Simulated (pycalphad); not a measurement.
CALPHAD calculation (pycalphad, COST 507 light-alloy database (1999)), 1 atm. The data set is of 1999 and partly superseded. Phase fractions are per mole of atoms. Kinetics are ignored, which matters at the lower temperatures.

Question: Give the equilibrium state of Ti-17Nb (at.%) at 600 K.

Answer: 
```
T = 600.00 K, P = 101325 Pa, N = 1 mol of atoms
G = -22135 J/mol, H = 8363 J/mol, S = 50.83 J/(mol K)  (SER reference)
chemical potentials (J/mol): Ti -21577, Nb -24863
phase             fraction      x(Ti)      x(Nb)
HCP_A3              0.8285     0.9959     0.0041
BCC_A2              0.1715     0.0286     0.9714
```

Question: Give the equilibrium state of Ti-17Nb (at.%) at 2000 K.

Answer: 
```
T = 2000.00 K, P = 101325 Pa, N = 1 mol of atoms
G = -131651 J/mol, H = 61281 J/mol, S = 96.47 J/(mol K)  (SER reference)
chemical potentials (J/mol): Ti -128280, Nb -148109
phase             fraction      x(Ti)      x(Nb)
BCC_A2              0.8373     0.8223     0.1777
LIQUID              0.1627     0.8699     0.1301
```

BCC_A2 is bcc; HCP_A3 is hcp.
